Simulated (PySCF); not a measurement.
Gas-phase reaction: SiH₂F₂ + 2 C₃H₇ (n-propyl) = (CH₃)₂Si + 2 C₂H₅F

Method: PySCF energies (xtb for GFN2) plus ideal-gas RRHO corrections (1 bar). † marks an energy on the PBE0/def2-TZVP geometry and frequencies; other levels use their own. CCSD(T) freezes the core. Open shells (unrestricted): C₃H₇ (n-propyl) (multiplicity 2); the rest are closed-shell singlets. GFN2 has no spin-polarisation term. B3LYP is the form with VWN-RPA correlation. No R ln 2 is added for the mirror-image form of C₃H₇ (n-propyl), (CH₃)₂Si. (CH₃)₂Si: computed as isolated molecules; such fragments, hydroxides, amides, oligomers or adducts are transient or little studied in the gas. CCSD(T) isn't extrapolated to the basis-set limit. The harmonic model lacks anharmonicity and excited electronic states, which grow with temperature; levels with a mode under 35 cm⁻¹ are left out. Internal rotation in C₃H₇ (n-propyl), (CH₃)₂Si, C₂H₅F is treated as a harmonic vibration of one conformer, which makes the entropy rough. Warning, point group unlike the PBE0 one: C₃H₇ (n-propyl) (GFN2-xTB).

ΔH° and ΔS° at 298 K: B3LYP/def2-TZVP† 169 kJ, -14 J/K; BLYP/def2-TZVP† 152 kJ, -14 J/K; CCSD(T)/def2-SVP† 144 kJ, -14 J/K; GFN2-xTB 108 kJ, -24 J/K; HF/def2-TZVP† 294 kJ, -14 J/K.

Task: With the heat capacities included, give log10 K (1 bar) at 600, 800, 1200, 1800, 2500 K from B3LYP/def2-TZVP†, BLYP/def2-TZVP†, CCSD(T)/def2-SVP†, GFN2-xTB, HF/def2-TZVP†.

Result: 
| T (K) | B3LYP/def2-TZVP† | BLYP/def2-TZVP† | CCSD(T)/def2-SVP† | GFN2-xTB | HF/def2-TZVP† |
|---|---|---|---|---|---|
| 600 | -15.6 | -14.1 | -13.4 | -10.8 | -26.4 |
| 800 | -12.0 | -10.9 | -10.3 | -8.6 | -20.1 |
| 1200 | -8.4 | -7.7 | -7.3 | -6.4 | -13.8 |
| 1800 | -6.1 | -5.6 | -5.4 | -5.1 | -9.7 |
| 2500 | -4.8 | -4.5 | -4.3 | -4.3 | -7.4 |
